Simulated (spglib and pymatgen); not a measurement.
# Cs$_{2}$AgAuCl$_{6}$ in Fm-3m

Space group Fm-3m (No. 225); a = b = c = 10.4410 Å, α = β = γ = 90.00°

```csv
atom,site,symmetry,x,y,z
Cs,8c,-43m,0.2500,0.2500,0.2500
Ag,4b,m-3m,0.5000,0.5000,0.5000
Au,4a,m-3m,0.0000,0.0000,0.0000
Cl,24e,4m.m,0.0000,0.0000,0.2467
```

List all atoms of the conventional cell.

40 atoms, in fractional coordinates:

```
atom       x       y       z
----  ------  ------  ------
Cs    0.2500  0.2500  0.2500
Cs    0.2500  0.2500  0.7500
Cs    0.2500  0.7500  0.2500
Cs    0.2500  0.7500  0.7500
Cs    0.7500  0.2500  0.2500
Cs    0.7500  0.2500  0.7500
Cs    0.7500  0.7500  0.2500
Cs    0.7500  0.7500  0.7500
Ag    0.0000  0.0000  0.5000
Ag    0.0000  0.5000  0.0000
Ag    0.5000  0.0000  0.0000
Ag    0.5000  0.5000  0.5000
Au    0.0000  0.0000  0.0000
Au    0.0000  0.5000  0.5000
Au    0.5000  0.0000  0.5000
Au    0.5000  0.5000  0.0000
Cl    0.0000  0.0000  0.2467
Cl    0.0000  0.0000  0.7533
Cl    0.0000  0.2467  0.0000
Cl    0.0000  0.2533  0.5000
Cl    0.0000  0.5000  0.2533
Cl    0.0000  0.5000  0.7467
Cl    0.0000  0.7467  0.5000
Cl    0.0000  0.7533  0.0000
Cl    0.2467  0.0000  0.0000
Cl    0.2467  0.5000  0.5000
Cl    0.2533  0.0000  0.5000
Cl    0.2533  0.5000  0.0000
Cl    0.5000  0.0000  0.2533
Cl    0.5000  0.0000  0.7467
Cl    0.5000  0.2467  0.5000
Cl    0.5000  0.2533  0.0000
Cl    0.5000  0.5000  0.2467
Cl    0.5000  0.5000  0.7533
Cl    0.5000  0.7467  0.0000
Cl    0.5000  0.7533  0.5000
Cl    0.7467  0.0000  0.5000
Cl    0.7467  0.5000  0.0000
Cl    0.7533  0.0000  0.0000
Cl    0.7533  0.5000  0.5000
```

Coordinates from mp-568448 of the Materials Project (computed, not measured). Analysis: spglib and pymatgen, 0.01 Å.
